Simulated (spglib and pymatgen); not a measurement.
## Ti₄C₃N: one structure

Space group R-3m, hexagonal axes (No. 166); a = b = 3.047 Å, c = 29.855 Å, α = β = 90.00°, γ = 120.00°

```
atom  site  symmetry       x       y       z
----  ----  --------  ------  ------  ------
Ti      6c        3m  0.0000  0.0000  0.1254
Ti      6c        3m  0.0000  0.0000  0.3759
C       6c        3m  0.0000  0.0000  0.2512
C       3b       -3m  0.0000  0.0000  0.5000
N       3a       -3m  0.0000  0.0000  0.0000
```

Which lines does a powder of this crystal give with neutron radiation (λ = 1.5401 Å)?

Simulated powder pattern, neutron, λ = 1.5401 Å (kinematic, ideal powder, no thermal factors, coherent scattering alone; the 30 strongest lines at most, above 1 %, up to 2θ = 90°):

```csv
2θ (°),d (Å),I/Imax (%),hkl
8.88,9.952,2.0,(0003)
36.06,2.488,100,(1 0 -1 4)+(0 0 0 12)
41.88,2.155,7.5,(0 1 -1 8)
60.72,1.523,8.1,(1 1 -2 0)+(1 0 -1 16)
72.70,1.299,96,(1 1 -2 12)+(0 2 -2 4)
76.50,1.244,3.0,(2 0 -2 8)
```

Coordinates from mp-1217103 of the Materials Project (computed, not measured). Analysis: spglib and pymatgen, 0.01 Å.
